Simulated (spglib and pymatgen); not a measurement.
## Ca$_{6}$Br$_{2}$N$_{3}$Cl: one structure

The cell below is in an arbitrary setting: basis, origin, orientation and order of atoms are not standard.

```
CELL_PARAMETERS angstrom
      1.85039     3.20496    20.51450
     -3.70077     0.00000    20.51450
      3.70077     0.00000     0.00000
ATOMIC_POSITIONS crystal
  Br 0.46748 0.28248 0.79557
  Br 0.80081 0.28533 0.13175
  Ca 0.13415 0.50635 0.68610
  Ca 0.80081 0.51442 0.36084
  Ca 0.46748 0.05339 0.56648
  Ca 0.80081 0.05786 0.90428
  Ca 0.13415 0.06147 0.24122
  Ca 0.46748 0.50995 0.02304
  Cl 0.13415 0.28391 0.46366
  N  0.46748 0.78789 0.30098
  N  0.80081 0.77992 0.62634
  N  0.13415 0.78391 0.96366
```

Task: What is the symmetry of this crystal? Give space group, standard cell and sites.

Result: Trigonal, point group -3m, Pearson symbol hP12; the primitive cell holds 12 atoms. Sites, in one of the equivalent choices of origin:

Space group P-3m1 (No. 164); a = 3.7008 Å, b = 3.7008 Å, c = 20.5145 Å, α = 90.00°, β = 90.00°, γ = 120.00°

```json
[
 {"atom": "Ca", "site": "2d", "symmetry": "3m.", "x": "0.6667", "y": "0.3333", "z": "0.1028"},
 {"atom": "Ca", "site": "2d", "symmetry": "3m.", "x": "0.3333", "y": "0.6667", "z": "0.4406"},
 {"atom": "Ca", "site": "2c", "symmetry": "3m.", "x": "0.0000", "y": "0.0000", "z": "0.2224"},
 {"atom": "Br", "site": "2d", "symmetry": "3m.", "x": "0.6667", "y": "0.3333", "z": "0.3319"},
 {"atom": "N", "site": "2d", "symmetry": "3m.", "x": "0.3333", "y": "0.6667", "z": "0.1627"},
 {"atom": "N", "site": "1b", "symmetry": "-3m.", "x": "0.0000", "y": "0.0000", "z": "0.5000"},
 {"atom": "Cl", "site": "1a", "symmetry": "-3m.", "x": "0.0000", "y": "0.0000", "z": "0.0000"}
]
```

Coordinates from mp-1227023 of the Materials Project (computed, not measured). (spglib and pymatgen; tolerance 0.01 Å.)
